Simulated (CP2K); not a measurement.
Band structure of KCl (P1, 2 atoms in the cell).

```
KCl
1.0
    4.44327     0.00000     0.00000
    2.22164     3.84799     0.00000
    2.22164     1.28266     3.62792
K Cl
1 1
Direct
  0.99907   0.99961   0.99974
  0.50093   0.50039   0.50026
```

Computed with PBE, GPW, DZVP-MOLOPT-SR-GTH basis, GTH-PBE potentials (GTH_POTENTIALS) run with CP2K 2026.2.

Settings: CUTOFF = 500 Ry; REL_CUTOFF = 60 Ry; KPOINTS/SCHEME = MONKHORST-PACK 5 5 5; XC_FUNCTIONAL = PBE; K/BASIS_SET = DZVP-MOLOPT-SR-GTH-q9; K/POTENTIAL = GTH-PBE-q9; Cl/BASIS_SET = DZVP-MOLOPT-SR-GTH-q7; Cl/POTENTIAL = GTH-PBE-q7; METHOD = GPW; EPS_DEFAULT = 1e-10; EXTRAPOLATION = USE_GUESS; NGRIDS = 5; SCF_GUESS = ATOMIC; EPS_SCF = 1e-06.

The starting cell comes from a database of computed structures (which also holds hypothetical and non-ambient phases and stackings), without a prior relaxation at this level. Its atoms were displaced at random from the sites of space group no. 225. Values carry the incompleteness of an atom-centred basis.

Question: Predict the gap along the standard path and the places of the band edges.

Answer: The gap along the path is 5.20 eV, direct at Γ to within 0.01 eV.

Levels in eV from the top of the valence band on the SCF mesh, bands 5 to 9:
| point | 5 | 6 | 7 | 8 | 9 |
|---|---|---|---|---|---|
| Γ | -10.83 | 0.00 | 0.00 | 0.00 | 5.20 |
| X | -10.88 | -0.68 | -0.23 | -0.23 | 6.79 |
| W | -10.72 | -0.50 | -0.49 | -0.49 | 8.25 |
| K | -10.75 | -0.58 | -0.56 | -0.30 | 7.55 |
| L | -10.55 | -1.07 | -0.34 | -0.34 | 7.75 |
| U | -10.75 | -0.58 | -0.56 | -0.30 | 7.55 |

Higher empty bands are left out: an atom-centred basis made for the valence describes them poorly.
